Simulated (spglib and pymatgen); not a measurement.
```
NbNiAs
1.0
    6.33157     0.00000     0.00000
    0.00000     3.71032     0.00000
    0.00000     0.00000     7.27104
Nb Ni As
4 4 4
Direct
  0.01705   0.25000   0.16346
  0.98295   0.75000   0.83654
  0.48295   0.75000   0.66346
  0.51705   0.25000   0.33654
  0.16024   0.25000   0.57427
  0.83976   0.75000   0.42573
  0.33976   0.75000   0.07427
  0.66024   0.25000   0.92573
  0.79005   0.25000   0.61888
  0.20995   0.75000   0.38112
  0.70995   0.75000   0.11888
  0.29005   0.25000   0.88112
```

Task: Compute the reciprocal basis b1, b2, b3 (a_i·b_j = 2π δ_ij).

Result: rows in 1/Å:
```
0.9924  0.0000  0.0000
0.0000  1.6934  0.0000
0.0000  0.0000  0.8641
```

Zone volume 1.452 Å⁻³.

Task: How many irreducible k-points remain of a Γ-centred 8×12×6 mesh, with time reversal?

Result: 140 of 576.

Structure: Materials Project mp-1103243, relaxed with DFT. Worked out with spglib and pymatgen to 0.01 Å.
